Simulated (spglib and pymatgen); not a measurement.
Li₂PdF₆ structure problem

A powder of Li₂PdF₆ is tetragonal.

Simulated powder pattern, Fe Kα, λ = 1.93735 Å (kinematic, ideal powder, no thermal factors, no anomalous dispersion; the 18 strongest lines at most, above 1 %, up to 2θ = 90°):

```csv
2θ (°),I/Imax (%)
24.93,33
27.41,100
34.71,42
43.21,28
45.47,15
52.24,16
56.28,5.1
56.57,12
57.87,23
63.30,8.7
69.79,27
70.82,6.5
73.24,9.5
74.26,6.1
78.75,5.6
79.86,4.3
80.73,5.2
89.01,7.9
```

**Question.** Index the lines and give the lattice centring and cell parameters.

**Answer.** Centring P, a = b = 4.593 Å, c = 8.974 Å, α = β = γ = 90.00°. Lines: 24.93° (002), 27.41° (101), 34.71° (110), 43.21° (112), 45.47° (103), 52.24° (113), 56.28° (210), 56.57° (202), 57.87° (211), 63.30° (114), 69.79° (213), 70.82° (105), 73.24° (220), 74.26° (204), 78.75° (222), 79.86° (301), 80.73° (006), 89.01° (312). The structure behind the pattern has space group P4₂/mnm (No. 136); the lines alone need not fix it.

Coordinates from mp-13985 of the Materials Project (computed, not measured). (spglib and pymatgen; tolerance 0.01 Å.)
